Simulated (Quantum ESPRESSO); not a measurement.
Input and output of a self-consistent single point for CoAl (P1, 2 atoms in the cell) (Quantum ESPRESSO).

Method of the run: PBE, PSlibrary ultrasoft (PBE) pseudopotentials (plane waves; Quantum ESPRESSO).

```
CoAl
1.0
    2.86000     0.00000     0.00000
    0.00000     2.86000     0.00000
    0.00000     0.00000     2.86000
Al Co
1 1
Direct
  0.50581   0.48672   0.49943
  0.99419   0.01328   0.00057
```

Reference input (self-consistent single point, DFT, PBE, plane waves, PSlibrary ultrasoft (PBE) pseudopotentials): ecutwfc = 50 Ry; ecutrho = 300 Ry; occupations = smearing; smearing = gaussian; degauss = 0.019992 Ry; potentials = {Al: Al.pbe-n-rrkjus_psl.1.0.0.UPF, Co: Co.pbe-n-rrkjus_psl.1.0.0.UPF}; K_POINTS = automatic 12 12 12 0 0 0; conv_thr = 1e-10 Ry. This run's input differs from it in these lines:

```diff
@@ -15,3 +15,3 @@
   smearing = 'gaussian'
-  degauss = 0.019992
+  degauss = 0.000146997
 /
```

The program printed (abridged):

```
     Self-consistent Calculation

     iteration #  1     ecut=    50.00 Ry     beta= 0.70

     total energy              =     -81.13995187 Ry
     estimated scf accuracy    <       0.17976874 Ry

     iteration #  2     ecut=    50.00 Ry     beta= 0.70

     total energy              =     -80.98006878 Ry
     estimated scf accuracy    <       2.75700166 Ry

     iteration #  3     ecut=    50.00 Ry     beta= 0.70

     total energy              =     -81.26166350 Ry
     estimated scf accuracy    <       0.00436548 Ry

   [... 7 blocks of this kind left out ...]

     iteration # 11     ecut=    50.00 Ry     beta= 0.70

     total energy              =     -81.26483726 Ry
     estimated scf accuracy    <       0.00000001 Ry

     iteration # 12     ecut=    50.00 Ry     beta= 0.70
     End of self-consistent calculation

     Number of k-points >= 100: set verbosity='high' to print the bands.

     the Fermi energy is    12.0909 ev

!    total energy              =     -81.26483726 Ry
     estimated scf accuracy    <          7.9E-11 Ry
     smearing contrib. (-TS)   =      -0.00000132 Ry
     internal energy E=F+TS    =     -81.26483594 Ry

     convergence has been achieved in  12 iterations

     Forces acting on atoms (cartesian axes, Ry/au):

     atom    1 type  1   force =    -0.00941977    0.02121000    0.00092653
     atom    2 type  2   force =     0.00941977   -0.02121000   -0.00092653

     Total force =     0.032847     Total SCF correction =     0.000001

          total   stress  (Ry/bohr**3)                   (kbar)     P=      -16.34
  -0.00010583  -0.00002871  -0.00000128          -15.57       -4.22       -0.19
  -0.00002871  -0.00012667   0.00000283           -4.22      -18.63        0.42
  -0.00000128   0.00000283  -0.00010074           -0.19        0.42      -14.82

   JOB DONE.
```

The run converged in 12 iterations. Against the reference run the free energy goes up by 8.4 meV/atom, the pressure goes from -1.38 to -1.63 GPa and the largest force moves little (0.598 to 0.597 eV/Å).

The starting cell has typed, rounded lattice constants, without a prior relaxation at this level. Its atoms were displaced at random from the sites of space group no. 221. Spin polarisation is off.

Cost on one core of a shared machine: roughly 3 min.
